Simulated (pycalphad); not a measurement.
Effect of Li content in Al-Cu-Li

CALPHAD calculation (pycalphad, COST 507 light-alloy database (1999)), 1 atm. The database dates from 1999; later assessments differ in places, in temperatures and in the compounds included. Amounts are mole fractions of atoms.

**Question.** One of these alloys has its liquidus at 919 K, its solidus at 824 K, and holds FCC_A1 0.83, ALCULI_T2 0.10, ALLI 0.06 at 560 K. Which?
(A) Al-1.16Cu-19.78Li (at.%)
(B) Al-1.16Cu-9.89Li (at.%)
(C) Al-1.16Cu-13.19Li (at.%)

**Answer.** B, Al-1.16Cu-9.89Li (at.%). The others: Al-1.16Cu-13.19Li (at.%), liquidus 912, solidus 836; Al-1.16Cu-19.78Li (at.%), liquidus 889, solidus 839

Database names, with the compositions (at.%) that they take in these runs: ALCULI_T2: Al 57 Li 32 Cu 11; ALLI: Al 53 Li 46. FCC_A1 is fcc.
